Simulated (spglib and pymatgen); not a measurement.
## VGe$_{2}$ in P6₂22

Space group P6₂22 (No. 180); a = 4.7742 Å, b = 4.7742 Å, c = 6.5840 Å, α = 90.00°, β = 90.00°, γ = 120.00°

```
atom  site  symmetry       x       y       z
----  ----  --------  ------  ------  ------
V       3c       222  0.5000  0.0000  0.0000
Ge      6i       ..2  0.1661  0.3321  0.0000
```

### Question
Decompose the zone-centre vibrations into irreducible representations and say which are IR or Raman active.

### Answer
Point group 622, 9 atoms in the primitive cell, 27 modes. Γ = A1 + 3A2 + 3B1 + 2B2 + 5E1 + 4E2. Acoustic: A2 + E1. IR active: 2A2 + 4E1. Raman active: A1 + 4E1 + 4E2. Silent: 3B1 + 2B2. (Labels as in phonopy's character tables, standard setting.)

The structure is the DFT-relaxed one (GGA, GGA+U or r2SCAN) of Materials Project entry mp-1084800. Worked out with spglib and pymatgen to 0.01 Å.
